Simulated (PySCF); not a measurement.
A structure optimised at ωB97X-D3(BJ)/def2-SVP, used in a PySCF frequency run:

```xyz
11

Si     0.4012    -0.2233     0.4525
N      1.9138     0.3662    -0.0917
F     -0.1175    -1.5537    -0.3560
C     -0.9126     1.0576     0.1582
C     -2.0111     0.7820    -0.5559
H      0.5623    -0.6519     1.8647
H      2.7843    -0.0888     0.1603
H      1.9926     0.8655    -0.9712
H     -0.7904     2.0682     0.5705
H     -2.1718    -0.2142    -0.9841
H     -2.7906     1.5304    -0.7438
```

Write its SMILES and formula.

C=C[SiH](N)F, C2H6FNSi

What are its rotational constants (standard atomic weights)?

5.8876, 3.0498, 2.2879 GHz
